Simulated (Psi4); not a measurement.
C₂H₃O₂ (SMILES O=CC=[OH+]), charge +1, singlet, at a GFN2-xTB geometry, with bond 4-1 at 1.3 times its length.

Psi4 was given this input:
```
memory 2 GB

molecule {
1 1
C    -0.04396386    0.69544035    0.00935354
C    -0.06464198   -0.82995851   -0.02787455
O     0.95492356    1.40616129    0.09362745
H    -1.31479354    1.35666003   -0.05984048
O    -1.09460501   -1.41727701   -0.09392788
H     0.92972043   -1.30803517    0.01232143
H     1.86089146    0.99999905    0.14508080
}

set {
  basis cc-pvdz
}

energy('b3lyp')
print_variables()
```

Question: What does this run give for the nuclear repulsion energy, number of basis functions, total energy?

Answer: 
```
Item                             Result
-------------------------  ------------
nuclear repulsion energy    108.8458 Eh
number of basis functions            71
total energy               -228.0703 Eh
```
